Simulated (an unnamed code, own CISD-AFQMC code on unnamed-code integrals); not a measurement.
HClSi, SMILES `[SiH]Cl` (lower singlet) (charge 0, multiplicity 1). This singlet lies 1.47 eV below the relaxed triplet at the level composite: frozen-core CCSD(T) with HF/cc-pV5Z and the correlation energy extrapolated as X^-3 from cc-pVQZ and cc-pV5Z, plus phaseless AFQMC minus CCSD(T) in cc-pVTZ // PBE0-D3(BJ)/def2-TZVP (unnamed code).

Z-matrix (Å, degrees):
```
Si
H 1 1.5291
Cl 1 2.0772 2 94.69
```
Charge 0, spin multiplicity 1.

Frozen-core correlation energies in cc-pVTZ at a geometry from PBE0-D3(BJ)/def2-TZVP, on an HF energy of -749.04104 Ha (<S^2> = 0.00, restricted and unstable towards unrestricted orbitals). Wave-function levels are from the unnamed code, the walk from an own CISD-AFQMC code on the unnamed code integrals (time step 0.005/Ha, trial state from CCSD amplitudes, largest double 0.09).

```
level    correlation energy (mHa)
-------  ------------------------
MP2                        -288.6
CCSD                       -322.2
CCSD(T)                    -335.5
```

What correlation energy does phaseless AFQMC give, and where does it lie among these levels?

-336.9 ± 0.3 mHa (one standard error). AFQMC minus each level: MP2 -48.3 mHa, CCSD -14.7 mHa, CCSD(T) -1.4 mHa.
